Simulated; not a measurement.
C (graphene), cut as armchair ribbon, 0.99 nm wide, H-ended edges; geometry relaxed with PBE. The relaxation kept the symmetry of its start, so a lower minimum of less symmetry isn't excluded. With PBE the gap on the k-mesh of the run is 0.82 eV. k-points: Γ-centred 1×1×6 mesh; occupations: Fermi-Dirac, 0.020 eV; spin polarisation not allowed. Spin-orbit coupling is left out.

Task: What gap does the program with HSE06 give on the same geometry and mesh?

Result: 1.13 eV, wider by 0.30 eV.
